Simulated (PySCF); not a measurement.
Gas-phase reaction: WO3 + 2 FO → WO2F2 + O3

Energies from PySCF (xtb for GFN2), thermal terms from the rigid-rotor harmonic-oscillator model, ideal gas at 1 bar. † marks an energy on the PBE0/def2-TZVP geometry and frequencies; other levels use their own. CCSD(T) freezes the core. Open shells (unrestricted): FO (multiplicity 2, electronic degeneracy 4); the rest are closed-shell singlets. GFN2 has no spin-polarisation term. Spin-orbit splitting is ignored; it lowers the true energy and changes the entropy of FO. W: scalar-relativistic def2 core potential, no spin-orbit coupling. WO2F2: computed as isolated molecules; such fragments, hydroxides, amides, oligomers or adducts are transient or little studied in the gas. CCSD(T) isn't extrapolated to the basis-set limit; its ΔH°(298 K) is -713.7 kJ in def2-SVP and -733.7 kJ in def2-TZVPP. The harmonic model lacks anharmonicity and excited electronic states, which grow with temperature; levels with a mode under 35 cm⁻¹ are left out. Strong static correlation: O3. Warning, large T1 diagnostic: O3, WO2F2, WO3 (CCSD(T)/def2-SVP†). Warning, point group unlike the PBE0 one: WO2F2 (GFN2-xTB).

ΔH° and ΔS° at 298 K: CCSD(T)/def2-SVP† -714 kJ, -164 J/K; GFN2-xTB -982 kJ, -161 J/K; HF/def2-TZVP† -495 kJ, -164 J/K; PBE/def2-TZVP† -736 kJ, -164 J/K; PBE0/def2-QZVP† -716 kJ, -164 J/K; PBE0/def2-SVP† -710 kJ, -164 J/K.

**Question.** With the heat capacities included, give log10 K (1 bar) at 500, 800, 1200, 1600, 1800 K from CCSD(T)/def2-SVP†, GFN2-xTB, HF/def2-TZVP†, PBE/def2-TZVP†, PBE0/def2-QZVP†, PBE0/def2-SVP†.

**Answer.** 
```
T (K)  CCSD(T)/def2-SVP†  GFN2-xTB  HF/def2-TZVP†  PBE/def2-TZVP†  PBE0/def2-QZVP†  PBE0/def2-SVP†
-----  -----------------  --------  -------------  --------------  ---------------  --------------
500                 66.0      94.1           43.2            68.3             66.2            65.6
800                 38.1      55.7           23.8            39.5             38.2            37.8
1200                22.6      34.4           13.1            23.5             22.7            22.4
1600                14.9      23.7            7.7            15.6             14.9            14.7
1800                12.3      20.2            6.0            12.9             12.4            12.2
```
